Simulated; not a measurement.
Input for the program: R-wB97X-V/def2-TZVPP on C4H8 (SMILES C=CCC), a point of a torsion scan.

Input for the program:
```yaml
crystal:
  periodic: [false, false, false]
  atoms:
    - {symbol: C, position_ang: [0.40008787, 1.48813369, -1.35514591]}
    - {symbol: C, position_ang: [0.68793055, 0.52661386, -0.49778783]}
    - {symbol: C, position_ang: [-0.08808024, 0.25425111, 0.76022669]}
    - {symbol: C, position_ang: [-1.55088847, -0.08489560, 0.47156832]}
    - {symbol: H, position_ang: [-0.41330764, 2.17555414, -1.18933882]}
    - {symbol: H, position_ang: [0.97214372, 1.64069329, -2.25440113]}
    - {symbol: H, position_ang: [1.51511345, -0.14054063, -0.70186337]}
    - {symbol: H, position_ang: [0.37265722, -0.57093877, 1.30526345]}
    - {symbol: H, position_ang: [-0.05433080, 1.13849454, 1.40338232]}
    - {symbol: H, position_ang: [-2.08168927, -0.28809206, 1.39903146]}
    - {symbol: H, position_ang: [-1.61698404, -0.96489279, -0.16467173]}
    - {symbol: H, position_ang: [-2.04368541, 0.74028631, -0.03495289]}
basis:
  gaussian:
    orbitals: def2-TZVPP
hamiltonian:
  xc: {name: wB97X-V}
scf: {lower_state_search: off}
```

The head of its log:

```
WARN dft: RAYON_NUM_THREADS=2 ignored (pool sized by the plan → 2); use --threads N
Functional definition: wB97X-V
these checks for a lower state are left out or cut short: stability, starts, cluster_reference, orbital_swaps, neighbouring_geometries, increment
integrals: 0.17 GiB planned
1192 factors; their error is unknown
integrals: 0.20 GiB planned
324 factors; integrals over basis functions are off by at most 1.1e-5 eV
mean field: 1.68 GiB planned
mean field evaluation 1: about -4273.9092 eV, gradient 4.4e1 eV
mean field evaluation 2: about -4276.3339 eV, gradient 3.0e1 eV
```

**Question.** What total energy does the run end on?

**Answer.** -157.2256 hartree.
